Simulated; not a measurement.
Planning a run of the program on ZnWO4 (P2/c). The input:

```yaml
crystal:
  lattice:
    - [4.6986, 0.0, 0.0]
    - [0.0, 5.7293, 0.0]
    - [-0.052988409, 0.0, 4.9364156144]
  atoms:
    - { symbol: Zn, position: [0.5, 0.684, 0.25] }
    - { symbol: Zn, position: [0.5, 0.316, 0.75] }
    - { symbol: W, position: [0.0, 0.18258, 0.25] }
    - { symbol: W, position: [0.0, 0.81742, 0.75] }
    - { symbol: O, position: [0.2169, 0.1051, 0.9363] }
    - { symbol: O, position: [0.7831, 0.1051, 0.5637] }
    - { symbol: O, position: [0.7831, 0.8949, 0.0637] }
    - { symbol: O, position: [0.2169, 0.8949, 0.4363] }
    - { symbol: O, position: [0.2565, 0.3777, 0.3996] }
    - { symbol: O, position: [0.7435, 0.3777, 0.1004] }
    - { symbol: O, position: [0.7435, 0.6223, 0.6004] }
    - { symbol: O, position: [0.2565, 0.6223, 0.8996] }
kpoints:
  mp_grid: { grid: [4, 4, 4] }
hamiltonian:
  xc: lda
  pseudopotentials: { kind: paw, source: dft }
scf:
  occupations: { method: fixed }
gw:
  n_empty_bands: 1338
  ecut_chi: 270.0
  qp_bands: [v4, c4]
  qp_kpoints: band_edges
  screening: { model: contour_deformation }
```

```sh
dft run input.yaml --threads 4 --pin off --max-ram 138240MiB --backend cuda --events-out ev --progress --plain --runs-dir out --devices 1 --max-vram 26GiB
```

Question: Estimate wall time and host memory on 1 × NVIDIA H100 80GB HBM3 (shared by 3 runs) with 4 threads of AMD EPYC 7R13 (Zen 3), shared host.

It took 7.1 min; on shared hardware allow 3.5 min to 14 min. Peak host memory was 15 GiB. The sizes that set the cost: 8549 plane waves a state, 30 irreducible k points, 1410 bands summed, 1335 plane waves in the screening and 11 SCF cycles.

The screening grows as filled bands × empty bands × pairs of k points, times the square of the screening basis for the matrix.

[Paths, hosts, dates, memory and timing lines, banners, echoed tables and standing remarks are left out of the program output.]

[Logs are printed without paths, hosts, clocks, repeated set-up lines and the standing remarks that a program may print on its own settings, such as how far it seeks lower states.]

[Runs of the session that timed out or met a known fault of the program may be left out.]

[Cells called generated may have been cut or substituted from an entry of the Crystallography Open Database or the Materials Project.]

[Hosts, paths, dates, database ids (printed as entryN), source tags and the programs' standing remarks are cut or masked in the printed files.]
